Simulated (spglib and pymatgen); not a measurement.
```cif
data_C9Fe51Tb6
_chemical_formula_sum 'Tb6 Fe51 C9'
_space_group_name_H-M_alt 'R-3m :H'
_space_group_IT_number 166
_space_group_name_Hall '-R 3 2"'
_cell_length_a 8.64746
_cell_length_b 8.64746
_cell_length_c 12.49791
_cell_angle_alpha 90.000
_cell_angle_beta 90.000
_cell_angle_gamma 120.000
loop_
_atom_site_label
_atom_site_type_symbol
_atom_site_symmetry_multiplicity
_atom_site_Wyckoff_symbol
_atom_site_fract_x
_atom_site_fract_y
_atom_site_fract_z
_atom_site_occupancy
Tb1 Tb 6 c 0.00000 0.00000 0.34283 1
Fe1 Fe 9 d 0.50000 0.50000 0.50000 1
Fe2 Fe 18 f 0.00000 0.28334 0.00000 1
Fe3 Fe 18 h 0.50417 0.00835 0.15244 1
Fe4 Fe 6 c 0.00000 0.00000 0.09527 1
C1 C 9 e 0.00000 0.50000 0.00000 1
```

Q: Compute the powder pattern for neutron radiation (λ = 1.5401 Å).

A: Simulated powder pattern, neutron, λ = 1.5401 Å (kinematic, ideal powder, no thermal factors, coherent scattering alone; the 30 strongest lines at most, above 1 %, up to 2θ = 90°):

| 2θ (°) | I/Imax (%) | hkl |
|---|---|---|
| 20.52 | 19 | (1 1 -2 0) |
| 35.93 | 15 | (3 0 -3 0) |
| 37.45 | 11 | (0 2 -2 4) |
| 41.73 | 100 | (2 2 -4 0) |
| 42.15 | 77 | (3 0 -3 3)+(0 3 -3 3) |
| 43.07 | 15 | (2 1 -3 4) |
| 43.39 | 52 | (0006) |
| 43.48 | 12 | (2 0 -2 5) |
| 47.32 | 65 | (2 2 -4 3) |
| 48.45 | 42 | (1 1 -2 6) |
| 48.54 | 14 | (1 2 -3 5) |
| 49.15 | 32 | (4 0 -4 1) |
| 50.85 | 29 | (0 4 -4 2) |
| 55.40 | 14 | (2 3 -5 2) |
| 61.32 | 18 | (2 1 -3 7) |
| 61.53 | 22 | (3 2 -5 4) |
| 61.78 | 40 | (2 2 -4 6) |
| 68.86 | 15 | (3 3 -6 3) |
| 73.16 | 13 | (4 0 -4 7) |
| 73.58 | 23 | (1 4 -5 6)+(4 1 -5 6) |
| 76.19 | 61 | (6 0 -6 0) |
| 76.93 | 18 | (3 2 -5 7) |
| 77.12 | 14 | (5 1 -6 4) |
| 78.77 | 38 | (3 0 -3 9)+(0 3 -3 9) |
| 79.21 | 10 | (3 4 -7 2) |
| 79.88 | 30 | (0 4 -4 8) |
| 80.19 | 11 | (6 0 -6 3)+(0 6 -6 3) |
| 81.10 | 14 | (1 5 -6 5) |
| 82.46 | 11 | (2 2 -4 9) |
| 83.55 | 13 | (2 3 -5 8) |

Coordinates from mp-1191539 of the Materials Project (computed, not measured). By spglib and pymatgen, symprec 0.01 Å.
